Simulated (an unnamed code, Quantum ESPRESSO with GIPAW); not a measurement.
# How far relaxation moves the shieldings of Mg3H4O5

Shieldings are sensitive to bond lengths. How much do they change when the atoms of Mg3H4O5 are relaxed?

The geometry is computed with the unnamed code; DFT, PBEsol-D3(BJ), plane-wave PAW, default files, scalar-relativistic, relaxation.

This is a report of a sequence of runs, with most program output left out.

## Step 1: Set-up

The structure is trigonal, space group P-3m1 (No. 164). Conventional cell: a = 3.112 Å, b = 3.112 Å, c = 12.768 Å, α = 90.00°, β = 90.00°, γ = 120.00°. Nearest to Mg lie 6 O at 2.12 to 2.18 Å. Nearest to Mg lie 6 O at 2.11 Å. O has 6 Mg at 2.18 Å nearest. Nearest to O lie 1 H at 0.99 Å and 3 Mg at 2.12 Å. Nearest to O lie 1 H at 0.99 Å and 3 Mg at 2.11 Å. Nearest to H lie 1 O at 0.99 Å. Farther neighbours and most contacts between anions are not listed.

The unnamed code does the relaxation; the shieldings come from Quantum ESPRESSO with GIPAW.

## Step 2: A first single point

This run solves the electrons self-consistently at fixed geometry.

Input file input.yaml:

```yaml
crystal:
  lattice:
    - [3.112, 0.0, 0.0]
    - [-1.556, 2.6950710566, 0.0]
    - [0.0, 0.0, 12.768]
  atoms:
    - { symbol: Mg, position: [0.3333333333, 0.6666666667, 0.0967] }
    - { symbol: Mg, position: [0.6666666667, 0.3333333333, 0.9033] }
    - { symbol: Mg, position: [0.0, 0.0, 0.5] }
    - { symbol: O, position: [0.0, 0.0, 0.0] }
    - { symbol: O, position: [0.6666666667, 0.3333333333, 0.1842] }
    - { symbol: O, position: [0.3333333333, 0.6666666667, 0.8158] }
    - { symbol: O, position: [0.6666666667, 0.3333333333, 0.5866] }
    - { symbol: O, position: [0.3333333333, 0.6666666667, 0.4134] }
    - { symbol: H, position: [0.6666666667, 0.3333333333, 0.2618] }
    - { symbol: H, position: [0.3333333333, 0.6666666667, 0.7382] }
    - { symbol: H, position: [0.6666666667, 0.3333333333, 0.6641] }
    - { symbol: H, position: [0.3333333333, 0.6666666667, 0.3359] }
kpoints:
  mp_grid: { grid: [6, 6, 2] }
scf:
  occupations: { method: fermi_dirac, width: 0.02 }
hamiltonian:
  xc: pbesol
output:
  forces: true
  stress: true
  efg:
    quadrupole_moments_barn: { Mg: 0.1994, O: -0.02558, H: 0.00285783 }
  write_density: true
  write_potential: true
  elf: true
  volumetric_format: npy
```

Run with:

```sh
$ dft run input.yaml --threads 4 --pin off --max-ram 8192MiB --backend cpu --events-out ev --progress --plain --runs-dir out
```

It took 2 s on 4 threads of Arm Neoverse V1, shared host; peak memory 0.45 GiB; 6.9 s of CPU time.

| Property | Result |
| --- | --- |
| free energy | -8613.0771 eV |
| Fermi energy | 5.381 eV |
| gap by band count | 3.587 eV |
| electrons | 64 |
| symmetry operations | 12 |
| pressure | -6.531 GPa |
| gap on the k-mesh | 3.587 eV |

Electrostatic potential energy in the ac plane at fractional y = 0.333, with atoms of Mg and O and H within 0.2 Å of it. With pseudopotentials it is smooth inside the atoms' cores, unlike the true potential.

Ten even steps from '0' (-45 eV) to '9' (9 eV), each cell a mean:
```
9999999887777889
8999998641001268
8999988620000157
9999999876556789
9999999999999999
9999999999999999
9999999999999999
9999999986325899
9999999985214799
9999999841000379
9999999864223589
8888888999999999
8888889999999999
9999999999999999
9999999999999999
9999999999999999
9999999998778999
9999999985104899
9999999964113689
9999999841001369
9888899986556799
8887888999999999
9888899999999999
9999999999999999
```
Columns run along a (3.1 Å; values clipped at the 3rd and 97th percentile), rows up along c (12.8 Å). Atoms in or near the plane, at fractional coordinates: Mg at (0.67, 0.90), O at (0.67, 0.18), O at (0.67, 0.59), H at (0.67, 0.26), H at (0.67, 0.66).

Valence density in the ac plane at fractional y = 0.333, with atoms of Mg and O and H within 0.2 Å of it. It is the smooth field of the valence electrons, not physical close to the nuclei.

Ten steps, logarithmic in the rise over the least value, from '_' (0 e/Å³) to '@' (20 e/Å³), each cell a mean:
```
....::::::............::........
__........__....==##%%@@%%++::..
____________..::++%%@@@@%%**--..
....::::::........::----::......
..::::::::....________________..
__........______________________
________________________________
________________..::----::....__
____________..::--==++++++--::..
..________..::--++**######**==::
..________..::--==++******++--::
______________....::::::::......
............____________________
..::::::::....________________..
....::::::....__________________
________________________________
__________________........______
______________..::--====--::..__
..__________..::==++****++==--::
..________..::--++**######**==::
..________....::--==++++====::..
____......______............____
............____________________
..::::::::......______________..
```
Columns run along a (3.1 Å), rows up along c (12.8 Å). Atoms in or near the plane, at fractional coordinates: Mg at (0.67, 0.90), O at (0.67, 0.18), O at (0.67, 0.59), H at (0.67, 0.26), H at (0.67, 0.66).

At this level the gap is 3.59 eV on the k-mesh of the self-consistent run, which can miss the band edges.

## Step 3: Relaxing the atoms

The atoms that the input leaves free are moved downhill until their forces fall under the threshold; the cell stays fixed.

input.yaml, as its differences from that of step 2:

```diff
@@ -19,12 +19,13 @@
 kpoints:
-  mp_grid: { grid: [6, 6, 2] }
+  mp_grid: { grid: [7, 7, 2] }
 scf:
-  occupations: { method: fermi_dirac, width: 0.02 }
+  occupations: { method: fixed }
 hamiltonian:
   xc: pbesol
+  dispersion: d3bj
+relax:
+  f_tol: 0.015
+  max_steps: 80
 output:
   forces: true
-  stress: true
-  efg:
-    quadrupole_moments_barn: { Mg: 0.1994, O: -0.02558, H: 0.00285783 }
   write_density: true
```

Wall time 4.2 s (4 threads); peak memory 0.43 GiB.

The steps of the relaxation:

```tsv
step	energy less that of the first step (eV)	largest force component (eV/Å)
1	0.0000	0.9302
2	-0.1230	0.2921
3	-0.1356	0.0312
4	-0.1356	0.0038
```

Forces are held to the 12 operations that the run works with; a distortion that breaks them can't arise in this run.

The atoms that moved most (Å):

```tsv
atom	dx	dy	dz	length
H10	0.000	0.000	0.111	0.111
H9	0.000	0.000	-0.111	0.111
O6	0.000	0.000	0.090	0.090
O5	0.000	0.000	-0.090	0.090
H12	0.000	0.000	0.077	0.077
H11	0.000	0.000	-0.077	0.077
O8	0.000	0.000	0.056	0.056
O7	0.000	0.000	-0.056	0.056
```

The relaxed structure:

```
Mg O H
1.0
     3.11200    0.00000    0.00000
    -1.55600    2.69507    0.00000
     0.00000    0.00000   12.76800
Mg O H
3 5 4
Direct
  0.33333 0.66667 0.09557
  0.66667 0.33333 0.90443
  0.00000 0.00000 0.50000
  0.00000 0.00000 0.00000
  0.66667 0.33333 0.17712
  0.33333 0.66667 0.82288
  0.66667 0.33333 0.58221
  0.33333 0.66667 0.41779
  0.66667 0.33333 0.25309
  0.33333 0.66667 0.74691
  0.66667 0.33333 0.65811
  0.33333 0.66667 0.34189
```

The relaxation ends 11 meV an atom lower, with a largest force component of 0.0038 eV/Å.

## Step 4: Shieldings on the relaxed structure

The current that a uniform magnetic field induces gives the shielding at each nucleus.

pw.x and gipaw.x (a patched development version of Quantum ESPRESSO), PBEsol, 65 Ry, mesh 7×7×2.

Input file nmr.in:

```
&inputgipaw
  job = 'nmr'
  prefix = 'x'
  tmp_dir = './tmp/'
  restart_mode = 'from_scratch'
  verbosity = 'low'
  q_gipaw = 0.01
  spline_ps = .true.
  conv_threshold = 1.0d-12
  use_nmr_macroscopic_shape = .false.
  pawproj(1) = .true.
  pawproj(2) = .true.
  pawproj(3) = .true.
/
```

Run with:

```sh
$ mpirun -np 4 gipaw.x -in nmr.in > nmr.out
```

Before and after:

```tsv
site	atom no.	mean bond before (Å)	after (Å)	σ_iso before (ppm)	after (ppm)
Mg(1)	1	2.148	2.124	539.0	535.8
Mg(2)	3	2.110	2.081	541.9	537.7
O(1)	4	2.180	2.172	189.5	187.6
O(2)	5	1.834	1.800	222.4	235.6
O(3)	7	1.830	1.803	226.3	238.1
H(1)	9	0.991	0.970	20.53	21.74
H(2)	11	0.990	0.969	20.91	22.06
```

## Step 5: Outcome

```yaml
sigma_iso_of_mg_1: 535.8 ppm
sigma_iso_of_mg_2: 537.7 ppm
sigma_iso_of_o_1: 187.6 ppm
sigma_iso_of_o_2: 235.6 ppm
sigma_iso_of_o_3: 238.1 ppm
sigma_iso_of_h_1: 21.74 ppm
sigma_iso_of_h_2: 22.06 ppm
```

The largest change of shielding is +13.2 ppm, on O(2). The largest move of an atom is 0.111 Å in the cell's frame. Hydrogen's values are less sure: spans of ¹H carry errors of some ppm on PAW files, the bulk susceptibility matters on its narrow scale, and it is treated as a fixed classical nucleus at 0 K. In PBE checks against another PAW code, field gradients made this way came out 2 to 6 % larger on O (three silicas and corundum) and 10 % smaller on Al (corundum alone). This build of gipaw.x prints that it is not audited and that its numbers are no references by themselves. The session's other runs are not shown; 5 of its 25 runs failed.

[Logs are printed without paths, hosts, clocks, repeated set-up lines and the standing remarks that a program may print on its own settings, such as how far it seeks lower states.]

[Hosts, paths, dates, database ids (printed as entryN), source tags and the programs' standing remarks are cut or masked in the printed files.]

[This study's Quantum ESPRESSO runs used a patched development version (8.0dev).]
